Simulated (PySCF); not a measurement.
Gas-phase reaction: 2 Cl2 + 2 CH3 → C2H3Cl + 3 HCl

Method: PySCF energies (xtb for GFN2) plus ideal-gas RRHO corrections (1 bar). † marks an energy on the PBE0/def2-TZVP geometry and frequencies; other levels use their own. 6-31G* has spherical d functions here. Open shells (unrestricted): CH3 (multiplicity 2); the rest are closed-shell singlets. GFN2 has no spin-polarisation term.

PBE0/def2-SVP† gives ΔH°(298 K) = -557 kJ.

Q: What do HF/6-31G*, ωB97X-V/def2-TZVP†, GFN2-xTB give?

A: HF/6-31G*: -443 kJ; ωB97X-V/def2-TZVP†: -539 kJ; GFN2-xTB: -522 kJ. For scale, ΔH°(298 K) is -557 kJ at this level, -539 kJ at ωB97M-V/def2-TZVP†, and runs from -604 to -440 kJ over the 20 levels computed.
